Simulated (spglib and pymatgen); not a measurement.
```cif
data_B8Fe4O16
_chemical_formula_sum 'Fe4 B8 O16'
_space_group_name_H-M_alt 'C2/c'
_space_group_IT_number 15
_space_group_name_Hall '-C 2yc'
_cell_length_a 9.47336
_cell_length_b 5.62322
_cell_length_c 4.42432
_cell_angle_alpha 90.000
_cell_angle_beta 107.932
_cell_angle_gamma 90.000
loop_
_atom_site_label
_atom_site_type_symbol
_atom_site_symmetry_multiplicity
_atom_site_Wyckoff_symbol
_atom_site_fract_x
_atom_site_fract_y
_atom_site_fract_z
_atom_site_occupancy
Fe1 Fe 4 e 0.00000 0.15120 0.25000 1
B1 B 8 f 0.31360 0.10770 0.12530 1
O1 O 8 f 0.35310 0.34770 0.01860 1
O2 O 8 f 0.13920 0.58670 0.03365 1
```

Which lines does a powder of this crystal give with Co Kα radiation (λ = 1.79026 Å)?

Simulated powder pattern, Co Kα, λ = 1.79026 Å (kinematic, ideal powder, no thermal factors, no anomalous dispersion; the 30 strongest lines at most, above 1 %, up to 2θ = 90°):

| 2θ (°) | d (Å) | I/Imax (%) | hkl |
|---|---|---|---|
| 21.63 | 4.771 | 50 | (110) |
| 22.91 | 4.507 | 41 | (200) |
| 30.10 | 3.447 | 28 | (-1 1 1) |
| 35.60 | 2.929 | 100 | (111) |
| 39.49 | 2.650 | 66 | (310) |
| 40.59 | 2.581 | 83 | (-3 1 1) |
| 44.08 | 2.385 | 7.6 | (220) |
| 45.02 | 2.338 | 76 | (021) |
| 48.44 | 2.182 | 39 | (-2 0 2) |
| 51.69 | 2.053 | 17 | (-1 1 2) |
| 52.89 | 2.010 | 34 | (311) |
| 54.84 | 1.944 | 80 | (221) |
| 55.52 | 1.922 | 14 | (-3 1 2) |
| 57.95 | 1.848 | 34 | (-4 0 2) |
| 58.39 | 1.835 | 36 | (130) |
| 58.95 | 1.819 | 10 | (112) |
| 60.28 | 1.783 | 20 | (-5 1 1) |
| 60.31 | 1.782 | 29 | (-4 2 1) |
| 62.92 | 1.715 | 13 | (202) |
| 68.51 | 1.590 | 6.4 | (330) |
| 69.27 | 1.575 | 8.6 | (-3 3 1) |
| 73.15 | 1.502 | 19 | (600) |
| 73.31 | 1.499 | 6.0 | (421) |
| 78.83 | 1.410 | 11 | (-1 1 3) |
| 79.10 | 1.406 | 13 | (040) |
| 80.76 | 1.382 | 19 | (-3 3 2) |
| 81.21 | 1.375 | 30 | (-6 2 1) |
| 83.42 | 1.345 | 17 | (402) |
| 86.53 | 1.306 | 28 | (-2 2 3) |
| 87.84 | 1.290 | 7.4 | (113) |

Coordinates from mp-1104448 of the Materials Project (computed, not measured). Worked out with spglib and pymatgen to 0.01 Å.
